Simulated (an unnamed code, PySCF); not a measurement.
Gas-phase reaction in SMILES: [Cl][Al][Cl] → [Cl][Al][Cl] as singlet, charge +1 + e-
Each molecule is optimised on its own at B3LYP-D3(BJ)/def2-TZVP (unnamed code).
Geometry of the first species:
```xyz
3

Al    -0.0038     0.7767     0.0269
Cl     1.8221    -0.2876    -0.0212
Cl    -1.8191    -0.3063     0.0006
```
Charge 0, spin multiplicity 2.

Wanted: adiabatic ionisation energy (0 K, with B3LYP-D3(BJ) harmonic zero-point energies from PySCF), in eV. Correlated levels leave the core frozen unless marked. UHF or UKS for open shells. No spin-orbit coupling. No relativistic terms. CBS marks a two-point X^-3 extrapolation of the correlation energy; Hartree-Fock from the larger set.

CCSD(T)/CBS(cc-pV(T+d)Z,cc-pV(Q+d)Z) (unnamed code) gives 7.86 eV.

### Question
Another calculation gave 7.87 eV. Which level was it?
(A) wB97M-V/def2-TZVPD (unnamed code)
(B) BHLYP/def2-TZVPD (unnamed code)
(C) HF/def2-TZVPD (PySCF)
(D) M06-2X/def2-TZVPD (PySCF)

### Answer
B, BHLYP/def2-TZVPD (unnamed code). The others give 8.04 (M06-2X), 7.74 (wB97M-V), 7.59 (HF) eV.
